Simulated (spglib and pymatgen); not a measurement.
Space group Pbam (No. 55); a = 10.597 Å, b = 15.272 Å, c = 3.736 Å, α = 90.00°, β = 90.00°, γ = 90.00°

```tsv
atom	site	symmetry	x	y	z
Ge	4g	..m	0.4228	0.1486	0.0000
Ge	4h	..m	0.2070	0.2704	0.5000
As	4g	..m	0.3505	0.3002	0.0000
As	4g	..m	0.2388	0.0500	0.0000
As	4h	..m	0.1176	0.1180	0.5000
As	4h	..m	0.0582	0.3939	0.5000
```

Task: Generate every atomic position in the conventional cell.

Result: 24 atoms, in fractional coordinates:

```
atom       x       y       z
----  ------  ------  ------
Ge    0.0772  0.6486  0.0000
Ge    0.4228  0.1486  0.0000
Ge    0.5772  0.8514  0.0000
Ge    0.9228  0.3514  0.0000
Ge    0.2070  0.2704  0.5000
Ge    0.2930  0.7704  0.5000
Ge    0.7070  0.2296  0.5000
Ge    0.7930  0.7296  0.5000
As    0.1495  0.8002  0.0000
As    0.3505  0.3002  0.0000
As    0.6495  0.6998  0.0000
As    0.8505  0.1998  0.0000
As    0.2388  0.0500  0.0000
As    0.2612  0.5500  0.0000
As    0.7388  0.4500  0.0000
As    0.7612  0.9500  0.0000
As    0.1176  0.1180  0.5000
As    0.3824  0.6180  0.5000
As    0.6176  0.3820  0.5000
As    0.8824  0.8820  0.5000
As    0.0582  0.3939  0.5000
As    0.4418  0.8939  0.5000
As    0.5582  0.1061  0.5000
As    0.9418  0.6061  0.5000
```

Structure: Materials Project mp-17524, relaxed with DFT. Analysis: spglib and pymatgen, 0.01 Å.
